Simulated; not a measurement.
C2H2 (SMILES [C]=C) moved off its minimum; all values from the program, cores frozen in correlated methods.
(charge 0, multiplicity 1)
```xyz
4

C     -0.50311     0.11326     0.09145
C      0.81629    -0.09395    -0.30322
H     -0.58915     0.89709     0.87111
H     -1.20035    -0.47607    -0.21845
```

| level | largest force (eV/Å) | on atom | rms difference from CCSD(T)/aug-cc-pVTZ (eV/Å) | dipole (D) |
|---|---|---|---|---|
| HF/def2-TZVPP | 10.59 | C1 | 0.681 | 2.05 |
| PBE/def2-TZVPP | 9.68 | C1 | 0.239 | 2.14 |
| r2SCAN/def2-TZVPP | 9.91 | C1 | 0.356 | 2.15 |
| B3LYP/def2-TZVPP | 9.87 | C1 | 0.352 | 2.10 |
| wB97M-V/def2-TZVPP | 10.05 | C1 | 0.446 | 2.04 |
| MP2/aug-cc-pVTZ | 9.44 | C1 | 0.149 | 2.08 |
| CCSD(T)/aug-cc-pVTZ | 9.23 | C1 | 0.000 | 2.03 |

The differences count from one level among others, with limits of its own. Forces at CCSD(T)/aug-cc-pVTZ (eV/Å):

```
atom      Fx      Fy      Fz
----  ------  ------  ------
C1     8.569   3.189   1.228
C2    -3.690   0.675   1.070
H3    -0.242  -0.453  -0.507
H4    -4.636  -3.410  -1.792
```

Doubts at one or more of the structures used: a restricted determinant that unrestricted orbitals would lower (MP2/aug-cc-pVTZ, CCSD(T)/aug-cc-pVTZ).
